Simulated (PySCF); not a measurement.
Gas-phase reaction: 4 F + C₄H₈ (isobutene) ⇌ 2 CH₃CHF₂

Method: PySCF energies (xtb for GFN2) plus ideal-gas RRHO corrections (1 bar). † marks an energy on the PBE0/def2-TZVP geometry and frequencies; other levels use their own. Open shells (unrestricted): F (multiplicity 2); the rest are closed-shell singlets. GFN2 has no spin-polarisation term. Spin-orbit splitting is ignored; it lowers the true energy and changes the entropy of F.

M06-2X/def2-TZVP† gives ΔH°(298 K) = -1325 kJ.

Q: What do PBE0/def2-TZVP, GFN2-xTB, ωB97M-V/def2-TZVP† give?

A: PBE0/def2-TZVP: -1302 kJ; GFN2-xTB: -1268 kJ; ωB97M-V/def2-TZVP†: -1320 kJ. For scale, ΔH°(298 K) is -1325 kJ at this level, -1320 kJ at ωB97M-V/def2-TZVP†, and runs from -1692 to -813 kJ over the 19 levels computed.
